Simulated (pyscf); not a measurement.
Optimised with ωB97X-D3(BJ)/def2-SVP in PySCF. Correlated levels are frozen-core, on RHF or UHF. ΔMP2 is the change of the MP2 total energy from the triple- to the quadruple-zeta basis.

Problem. H₂C=CH₂ (SMILES C=C) -> :HC–CH₃ (SMILES [CH]C) [singlet]
Surface: singlet. Broken: C–H. Formed: C–H. Give ΔE‡ and ΔE from CCSD(T)/def2-TZVPP + ΔMP2(QZVPP), relative to the reactant's lowest minimum found.

Solution. ΔE‡ = 78.2 kcal/mol, ΔE = +76.6 kcal/mol. Zero-point energy shifts the barrier by -3.3 kcal/mol. It is a hydrogen shift, with an imaginary mode of 710i cm⁻¹. One saddle was located; it need not be the lowest between these sides. A restricted singlet here is unstable towards spin polarisation, as is usual where a triplet lies low; its energy is less safe. The CCSD(T) − MP2 part came from the unnamed code, without density fitting, on the same reference.
